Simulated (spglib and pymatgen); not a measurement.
Zn$_{2}$InCuSe$_{4}$: one structure

Zn2InCuSe4: tetragonal, a = 5.8042 Å, b = 5.8042 Å, c = 11.5958 Å, α = 90.00°, β = 90.00°, γ = 90.00°.

Q: Give the spacings of the planes (3 3 -2) and (1 -1 1) and the angle between them.

A: d(3 3 -2) = 1.332 Å, d(1 -1 1) = 3.869 Å, angle between normals 94.4°; both lie in the zone [1 -5 -6].

Q: Give the spacings of the planes (133) and (1 -1 0) and the angle between them.

A: d(133) = 1.658 Å, d(1 -1 0) = 4.104 Å, angle between normals 113.8°; both lie in the zone [3 3 -4].

Q: Compute d for (132) and (-2 -1 3) and their interplanar angle.

A: d(132) = 1.750 Å, d(-2 -1 3) = 2.155 Å, angle between normals 113.0°; both lie in the zone [11 -7 5].

The structure is the DFT-relaxed one (GGA, GGA+U or r2SCAN) of Materials Project entry mp-1215816. Worked out with spglib and pymatgen to 0.01 Å.
